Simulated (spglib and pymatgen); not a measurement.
An unreduced description of a crystal follows.

```cif
data_Hg6Li2
_chemical_formula_sum 'Hg6 Li2'
_space_group_name_H-M_alt 'P 1'
_space_group_IT_number 1
_cell_length_a 6.26115
_cell_length_b 7.66831
_cell_length_c 7.66831
_cell_angle_alpha 109.471
_cell_angle_beta 35.264
_cell_angle_gamma 90.000
loop_
_space_group_symop_operation_xyz
  'x, y, z'
loop_
_atom_site_label
_atom_site_type_symbol
_atom_site_fract_x
_atom_site_fract_y
_atom_site_fract_z
_atom_site_occupancy
Hg1 Hg 0.45055 0.22003 0.62081 1
Hg2 Hg 0.95055 0.97003 0.87081 1
Hg3 Hg 0.45055 0.72003 0.12081 1
Hg4 Hg 0.95055 0.22003 0.62081 1
Hg5 Hg 0.95055 0.72003 0.12081 1
Hg6 Hg 0.95055 0.47003 0.37081 1
Li1 Li 0.45055 0.47003 0.37081 1
Li2 Li 0.45055 0.97003 0.87081 1
```

Task: Reduce this cell to its standard setting and name the space group.

Result: Cubic, point group m-3m, Pearson symbol cP4, Cu3Au type structure; the primitive cell holds 4 atoms. Sites, in one of the equivalent choices of origin:

Space group Pm-3m (No. 221); a = b = c = 4.427 Å, α = β = γ = 90.00°

| atom | site | symmetry | x | y | z |
|---|---|---|---|---|---|
| Li | 1a | m-3m | 0.0000 | 0.0000 | 0.0000 |
| Hg | 3c | 4/mm.m | 0.0000 | 0.5000 | 0.5000 |

Structure: Materials Project mp-976599, relaxed with DFT. Analysis: spglib and pymatgen, 0.01 Å.
